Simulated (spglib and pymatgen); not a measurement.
## Ba$_{2}$Fe$_{4}$AsP$_{3}$ in Amm2

Space group Amm2 (No. 38); a = 5.464 Å, b = 5.458 Å, c = 12.491 Å, α = β = γ = 90.00°

```json
[
 {"atom": "Ba", "site": "2b", "symmetry": "mm2", "x": "0.5000", "y": "0.5000", "z": "0.0028"},
 {"atom": "Ba", "site": "2a", "symmetry": "mm2", "x": "0.0000", "y": "0.0000", "z": "0.0024"},
 {"atom": "Fe", "site": "8f", "symmetry": "1", "x": "0.2462", "y": "0.2465", "z": "0.2487"},
 {"atom": "P", "site": "2a", "symmetry": "mm2", "x": "0.0000", "y": "0.0000", "z": "0.3373"},
 {"atom": "P", "site": "2a", "symmetry": "mm2", "x": "0.0000", "y": "0.0000", "z": "0.6635"},
 {"atom": "P", "site": "2b", "symmetry": "mm2", "x": "0.5000", "y": "0.5000", "z": "0.6645"},
 {"atom": "As", "site": "2b", "symmetry": "mm2", "x": "0.5000", "y": "0.5000", "z": "0.3487"}
]
```

Problem. What layers does a cut along (010) meet, and what is the surface unit cell?

Solution. Surface mesh 5.464 Å × 12.491 Å, angle 90.0°, area 68.25 Å². The stacking repeats (up to a lateral shift) every 2.729 Å. Layers (atoms within 0.1 Å grouped), per mesh:

```csv
layer,height (Å),atoms,gap to next (Å)
1,0.02,Fe4,1.36
2,1.38,As Ba2 P3,1.36
```

Coordinates from mp-1228429 of the Materials Project (computed, not measured). Worked out with spglib and pymatgen to 0.01 Å.
